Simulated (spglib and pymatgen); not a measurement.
Space group Fm-3m (No. 225); a = b = c = 8.3057 Å, α = β = γ = 90.00°

| atom | site | symmetry | x | y | z |
|---|---|---|---|---|---|
| Sr | 8c | -43m | 0.2500 | 0.2500 | 0.2500 |
| Zr | 4b | m-3m | 0.5000 | 0.5000 | 0.5000 |
| Sn | 4a | m-3m | 0.0000 | 0.0000 | 0.0000 |
| O | 24e | 4m.m | 0.0000 | 0.0000 | 0.2483 |

Question: Which reflections appear in the electron diffraction pattern down [010]?

Answer: one of each Friedel pair, out to 0.72 1/Å (kinematic intensities, thin crystal, no double diffraction; above 0.5 % of the strongest):

```tsv
hkl	g (1/Å)	d (Å)	I (%)
200	0.241	4.153	3.2
002	0.241	4.153	3.2
202	0.341	2.937	68
2 0 -2	0.341	2.937	68
400	0.482	2.076	100
004	0.482	2.076	100
402	0.538	1.857	1.9
4 0 -2	0.538	1.857	1.9
204	0.538	1.857	1.9
2 0 -4	0.538	1.857	1.9
404	0.681	1.468	50
4 0 -4	0.681	1.468	50
600	0.722	1.384	1.1
006	0.722	1.384	1.1
```

Structure: Materials Project mp-1522474, relaxed with DFT. By spglib and pymatgen, symprec 0.01 Å.
